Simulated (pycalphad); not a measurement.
Effect of Al content in Sn-Al

Source of the numbers: pycalphad with the COST 507 light-alloy database (1999); pressure 1 atm. These are 1990s assessments: newer ones move some temperatures and phases. Phase fractions are per mole of atoms.

Problem. One of these alloys has its liquidus at 594 °C, its solidus at 229 °C, and holds FCC_A1 0.77, BCT_A5 0.23 at 127 °C. Which?
A) Sn-76.65Al (at.%)
B) Sn-12.78Al (at.%)
C) Sn-51.1Al (at.%)
D) Sn-25.55Al (at.%)

Solution. A, Sn-76.65Al (at.%). The others: Sn-12.78Al (at.%), liquidus 410, solidus 229; Sn-25.55Al (at.%), liquidus 495, solidus 229; Sn-51.1Al (at.%), liquidus 573, solidus 229

FCC_A1 is fcc; BCT_A5 is bct (Sn).
